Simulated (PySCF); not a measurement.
Bonds broken one at a time in the series B F-OH. Gas-phase values, no solvent. One relaxed conformer stands for each flexible species; it need not be the lowest. Strings in code marks are SMILES.

The highest occupied spin orbital from two functionals at the same geometries (PBE0-D4/def2-TZVP), both in PySCF: PBE-D3(BJ)/def2-TZVP and B3LYP-D3(BJ)/def2-TZVP. B3LYP has the VWN-RPA correlation part, as in Gaussian. 

```
species                                                                   PBE-D3(BJ)/def2-TZVP (eV)
------------------------------------------------------------------------  -------------------------
radical fragment (`F[B]F`)                                                                    -5.79
radical fragment (`[OH]`)                                                                     -7.16
radical fragment (`O[B]F` (H–O–B–F torsion 0°))                                               -5.26
radical fragment (`O[B]O` (H–O–B–O torsion -180°, O–B–O–H torsion 180°))                      -4.44
```

Question: What does B3LYP-D3(BJ)/def2-TZVP give for each?

Answer: 
- radical fragment (`F[B]F`): -6.96
- radical fragment (`[OH]`): -8.84
- radical fragment (`O[B]F` (H–O–B–F torsion 0°)): -6.34
- radical fragment (`O[B]O` (H–O–B–O torsion -180°, O–B–O–H torsion 180°)): -5.52
Over these rows, drawn at random from the members with no instability flagged (it was tested for open shells, ions and some series alone), PBE minus B3LYP-D3(BJ): mean +1.26 eV, from +1.08 eV to +1.68 eV.
